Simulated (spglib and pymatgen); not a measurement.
**Cs2KBiCl6 structure problem**

A powder of Cs2KBiCl6 is cubic.

Simulated powder pattern, Cu Kα, λ = 1.54184 Å (kinematic, ideal powder, no thermal factors, no anomalous dispersion; the 18 strongest lines at most, above 1 %, up to 2θ = 90°):

```tsv
2θ (°)	I/Imax (%)
13.34	35
21.87	100
25.70	18
26.87	12
31.12	58
34.00	6.5
38.36	48
40.79	10
44.59	40
46.75	10
50.20	23
55.38	14
60.25	27
69.37	13
73.72	17
77.98	6.6
82.16	13
86.31	15
```

What lattice and cell parameters give these lines?

Centring F, a = 11.495 Å, b = 11.495 Å, c = 11.495 Å, α = 90.00°, β = 90.00°, γ = 90.00°. Lines: 13.34° (111), 21.87° (220), 25.70° (311), 26.87° (222), 31.12° (400), 34.00° (331), 38.36° (422), 40.79° (511)+(333), 44.59° (440), 46.75° (531), 50.20° (620), 55.38° (444), 60.25° (642), 69.37° (822)+(660), 73.72° (840), 77.98° (664), 82.16° (844), 86.31° (862)+(10 2 0). The structure behind the pattern has space group Fm-3m (No. 225); the lines alone need not fix it.

Structure: Materials Project mp-1111877, relaxed with DFT. By spglib and pymatgen, symprec 0.01 Å.
